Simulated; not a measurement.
The crystal is GaP (zincblende (110) film, 5 layers).

The cell holds 10 atoms: 5 Ga and 5 P. Cell: a = 3.854 Å, b = 5.450 Å, c = 39.100 Å, α = 90.0°, β = 90.0°, γ = 90.0°. It derives from GaP. Vacuum lies along c.

```xyz
10
Lattice="3.8541 0.0000 0.0000 0.0000 5.4505 0.0000 0.0000 0.0000 39.1000" Properties=species:S:1:pos:R:3
Ga    0.0000    0.2899   16.1878
P     1.9270    1.4056   15.5771
Ga    1.9270    2.6094   17.5977
P     0.0000    3.9585   17.6551
Ga    0.0000   -0.0907   19.5500
P     1.9270    1.2783   19.5500
Ga    1.9270    2.6094   21.5023
P     0.0000    3.9585   21.4449
Ga    0.0000    0.2899   22.9122
P     1.9270    1.4056   23.5229
```

The structure was relaxed with LDA (ions only). The runs that relaxed it are not among those shown. PAW set soft_2, made with PBE.

Gaps computed with an electronic-structure code without a self-energy: LDA 0.88 eV.

Estimate the G0W0@LDA gap with 6×4×1 mesh, 866 empty bands, screening to 60 eV, default PAW files.

About 1.65 eV: on its mesh the run moves the gap from 0.88 eV by +0.77 eV. Bands and cutoff are finite, so the gap is not at the basis limit. The miss can reach some tenths of an eV and take either sign; the mesh is an error of its own. In a film the band edges may be surface states, so its gap need not approach the bulk's. At these cutoffs the gaps of films stand short of the band limit, often by tenths of an eV, while the trend with thickness is less touched. The mesh in the plane is coarse for a sheet; gap and any exciton binding can still move on denser ones. The many-body steps are scalar-relativistic: spin-orbit coupling is not in them.

Measured cost of this study's runs, whether or not they are used above (LDA, GaP, 10 atoms, k-mesh 6×4×1, cutoff 420 eV), all on 1 × NVIDIA H100 80GB HBM3 (shared by up to 3 runs) with 3 threads of AMD EPYC 7R13 (Zen 3), shared host:

| run | empty bands | screening cutoff | frequencies | wall time |
| --- | --- | --- | --- | --- |
| SCF and bands | – | – | – | 5.8 s |
| G0W0 | 866 | 60 eV | contour deformation | 67 s |

[Paths, hosts, dates, memory and timing lines, banners, echoed tables and standing remarks are left out of the program output.]

[Logs are printed without paths, hosts, clocks, repeated set-up lines and the standing remarks that a program may print on its own settings, such as how far it seeks lower states.]

[Runs of the session that timed out or met a known fault of the program may be left out.]

[Cells called generated may have been cut or substituted from an entry of the Crystallography Open Database or the Materials Project.]

[Hosts, paths, dates, database ids (printed as entryN), source tags and the programs' standing remarks are cut or masked in the printed files.]
